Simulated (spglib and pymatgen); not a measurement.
Input:

```xyz
28
Lattice="5.5734 0.0000 0.0000 0.0000 7.7965 0.0000 0.0000 0.0000 13.2515" Properties=species:S:1:pos:R:3 pbc="T T T"
Y      3.5081     2.0359     3.3129
Y      2.0653     5.7606     9.9386
Y      3.5081     1.8624     9.9386
Y      2.0653     5.9342     3.3129
Y      0.8041     3.0959     1.3348
Y      4.7693     4.7007    11.9167
Y      4.7693     4.7007     7.9606
Y      0.8041     3.0959     5.2909
Y      0.8041     0.8024    11.9167
Y      4.7693     6.9941     1.3348
Y      4.7693     6.9941     5.2909
Y      0.8041     0.8024     7.9606
Ge     0.7360     0.8828     3.3129
Ge     4.8374     6.9137     9.9386
Ge     0.7360     3.0155     9.9386
Ge     4.8374     4.7811     3.3129
Ge     3.6539     1.9491     0.0000
Ge     1.9195     5.8474     0.0000
Ge     1.9195     5.8474     6.6258
Ge     3.6539     1.9491     6.6258
Rh     2.0714     0.3208     1.2150
Rh     3.5020     7.4757    12.0365
Rh     3.5020     7.4757     7.8408
Rh     2.0714     0.3208     5.4107
Rh     2.0714     3.5774    12.0365
Rh     3.5020     4.2191     1.2150
Rh     3.5020     4.2191     5.4107
Rh     2.0714     3.5774     7.8408
```

Question: Determine the space group and list the independent atoms.

Answer: Orthorhombic, point group mmm, Pearson symbol oP28; the primitive cell holds 28 atoms. Sites, in one of the equivalent choices of origin:

Space group Pbcm (No. 57); a = 5.573 Å, b = 7.797 Å, c = 13.252 Å, α = 90.00°, β = 90.00°, γ = 90.00°

```
atom  site  symmetry       x       y       z
----  ----  --------  ------  ------  ------
Y       4d       ..m  0.6294  0.2611  0.2500
Y       8e         1  0.1443  0.3971  0.1007
Ge      4d       ..m  0.1321  0.1132  0.2500
Ge      4c       2..  0.6556  0.2500  0.0000
Rh      8e         1  0.3716  0.0411  0.0917
```

Coordinates from mp-1207848 of the Materials Project (computed, not measured). Worked out with spglib and pymatgen to 0.01 Å.
